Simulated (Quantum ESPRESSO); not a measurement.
## Band energies of SrGaSnH

```
SrGaSnH
1.0
    4.42849     0.00000     0.00000
   -2.21424     3.83518     0.00000
    0.00000     0.00000     5.00123
H Ga Sr Sn
1 1 1 1
Cartesian
  2.21424   1.27839   4.71792
  2.21424   1.27839   2.98780
  0.00000   0.00000   4.99538
  0.00000   2.55679   2.24907
```

norm-conserving PBE (stringent potentials; Quantum ESPRESSO, 114 Ry, scalar-relativistic); path ΓMKΓALHA,LM,KH; energies in eV from the valence-band maximum.

| k (1/Å) | point | band 23 | band 24 | band 25 | band 26 | band 27 | band 28 | band 29 | band 30 |
|---|---|---|---|---|---|---|---|---|---|
| 0.00 | Γ | -10.00 | -4.78 | -1.82 | -0.68 | -0.68 | 0.76 | 3.02 | 3.02 |
| 0.47 |  | -9.16 | -5.59 | -2.90 | -1.32 | -1.30 | 0.80 | 2.39 | 2.75 |
| 0.82 | M | -8.02 | -6.95 | -3.35 | -1.62 | -1.01 | 0.50 | 1.56 | 2.65 |
| 1.06 |  | -7.84 | -6.94 | -3.43 | -2.60 | -0.93 | 0.91 | 1.93 | 2.92 |
| 1.29 | K | -7.44 | -7.17 | -3.77 | -2.92 | -0.84 | 0.57 | 2.57 | 3.37 |
| 1.61 |  | -8.55 | -6.16 | -3.08 | -2.65 | -1.09 | 1.29 | 2.07 | 2.91 |
| 2.13 |  | -9.96 | -4.81 | -1.84 | -0.95 | -0.73 | 1.10 | 2.57 | 3.00 |
| 2.24 | Γ | -10.00 | -4.78 | -1.82 | -0.68 | -0.68 | 0.76 | 3.02 | 3.02 |
| 2.66 |  | -9.57 | -6.06 | -0.73 | -0.23 | -0.23 | 1.00 | 1.70 | 1.70 |
| 2.87 | A | -9.38 | -6.45 | -0.22 | 0.00 | 0.00 | 0.63 | 1.37 | 1.37 |
| 3.17 |  | -9.11 | -6.19 | -2.55 | -1.02 | -0.95 | 1.31 | 2.34 | 2.69 |
| 3.58 |  | -8.11 | -6.32 | -4.42 | -1.91 | -1.89 | 1.29 | 2.90 | 4.10 |
| 3.69 | L | -7.99 | -6.44 | -4.44 | -1.95 | -1.93 | 1.29 | 2.84 | 4.16 |
| 4.16 | H | -7.21 | -7.18 | -4.33 | -3.02 | -1.60 | 1.76 | 3.78 | 3.79 |
| 4.63 |  | -8.74 | -6.02 | -3.63 | -1.94 | -1.34 | 1.91 | 2.86 | 3.18 |
| 5.10 | A | -9.38 | -6.45 | -0.22 | 0.00 | 0.00 | 0.63 | 1.37 | 1.37 |
| 5.10 | L | -7.99 | -6.44 | -4.44 | -1.95 | -1.93 | 1.29 | 2.84 | 4.16 |
| 5.52 |  | -8.01 | -6.85 | -3.65 | -1.71 | -1.19 | 0.56 | 1.70 | 3.13 |
| 5.73 | M | -8.02 | -6.95 | -3.35 | -1.62 | -1.01 | 0.50 | 1.56 | 2.65 |
| 5.73 | K | -7.44 | -7.17 | -3.77 | -2.92 | -0.84 | 0.57 | 2.57 | 3.37 |
| 5.91 |  | -7.40 | -7.17 | -3.65 | -3.27 | -1.03 | 1.16 | 2.94 | 3.36 |
| 6.36 | H | -7.21 | -7.18 | -4.33 | -3.02 | -1.60 | 1.76 | 3.78 | 3.79 |

The PBE gap is 0.48 eV; at least one edge lies off the plotted path, at a point of the SCF mesh. The smallest direct gap is 0.63 eV.

Spin-orbit splittings are left out.

Geometry relaxed with PBEsol.
